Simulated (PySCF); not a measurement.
C2H3BO3, SMILES O=C1COB1O.

Geometry optimised at PBE0-D3(BJ)/def2-SVP. This is a generated structure with no PubChem entry under its InChIKey; it may be hypothetical. The values are those of a single conformer.

Two levels are set side by side: PBE/def2-TZVP (PySCF) and CAM-B3LYP/def2-TZVP (PySCF). Same geometry, gas phase. Differences are taken from unrounded values.

```json
[
 {"quantity": "orbital gap (eV)", "CAM-B3LYP": "7.93"},
 {"quantity": "highest occupied level (eV)", "CAM-B3LYP": "-8.67"},
 {"quantity": "lowest empty level (eV)", "CAM-B3LYP": "-0.75"},
 {"quantity": "dipole moment (D)", "CAM-B3LYP": "0.34"},
 {"quantity": "mean polarisability (bohr³)", "CAM-B3LYP": "42.6"}
]
```

Question: What does PBE give, and how far is it from CAM-B3LYP? (The exact figures need the calculation; the answer reports its results.)

Answer: 
| quantity | PBE | PBE minus CAM-B3LYP |
|---|---|---|
| orbital gap (eV) | 2.68 | -5.24 |
| highest occupied level (eV) | -5.69 | 2.98 |
| lowest empty level (eV) | -3.01 | -2.26 |
| dipole moment (D) | 0.43 | 0.09 |
| mean polarisability (bohr³) | 45.1 | 2.5 |

Without exact exchange PBE keeps part of each electron's self-repulsion, which lifts occupied levels and narrows the gap. PBE's more diffuse valence density responds more strongly to a field. Differences between two approximate levels are no errors against the true value.

Rough cost on one machine, each run with all the roots and properties that it gave: CAM-B3LYP against PBE within a factor of 2.
